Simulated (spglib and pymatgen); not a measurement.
Simulated powder pattern, Co Kα, λ = 1.79026 Å (kinematic, ideal powder, no thermal factors, no anomalous dispersion; the 14 strongest lines at most, above 1 %, up to 2θ = 90°):

| 2θ (°) | I/Imax (%) |
|---|---|
| 30.30 | 17 |
| 31.71 | 28 |
| 34.32 | 27 |
| 36.73 | 48 |
| 36.88 | 21 |
| 37.98 | 39 |
| 40.24 | 15 |
| 43.39 | 18 |
| 52.92 | 54 |
| 53.03 | 100 |
| 66.24 | 11 |
| 73.26 | 14 |
| 76.68 | 11 |
| 78.11 | 14 |

Problem. Pick the candidate that matches the pattern.
A. Zn3P2, P4₂/nmc, origin choice 1 (No. 137), a = b = 8.0364 Å, c = 11.3200 Å, α = β = γ = 90.00°
B. ZnS, P3m1 (No. 156), a = b = 3.8079 Å, c = 56.0408 Å, α = β = 90.00°, γ = 120.00°
C. Zn3As2, Ia-3 (No. 206), a = b = c = 11.7593 Å, α = β = γ = 90.00°
D. ZnP2, P2₁/c (No. 14), a = 8.8076 Å, b = 7.2561 Å, c = 7.5272 Å, α = γ = 90.00°, β = 102.36°

Solution. A, Zn3P2, P4₂/nmc, origin choice 1 (No. 137), a = b = 8.0364 Å, c = 11.3200 Å, α = β = γ = 90.00°

Other candidates: Zn3As2, DFT-relaxed, Materials Project mp-1196003; ZnS, DFT-relaxed, Materials Project mp-556448; ZnP2, DFT-relaxed, Materials Project mp-1392.

Structure: Materials Project mp-2071, relaxed with DFT. Analysis: spglib and pymatgen, 0.01 Å.
